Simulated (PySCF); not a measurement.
PySCF input:

```python
from pyscf import gto, scf, mp, cc as ccmod

mol = gto.M(
    atom='''
    Si   -0.00000000   -0.00000000   -0.60350061
    F     0.00000000    0.00000000    0.93877873
    ''',
    basis='cc-pvdz',
    charge=1,
    spin=0,
    verbose=4,
)

mf = scf.RHF(mol)
mf.conv_tol = 1e-10
mf.max_cycle = 100
mf.kernel()
mp2 = mp.MP2(mf, frozen=6).run()
cc = ccmod.CCSD(mf, frozen=6)
cc.max_cycle = 100
cc.kernel()
et = cc.ccsd_t()
print(f'E(CCSD(T)) = {cc.e_tot + et:.9f}')
```

What final total energy does it print?

-388.36318 Eh (CCSD(T)/cc-pVDZ).
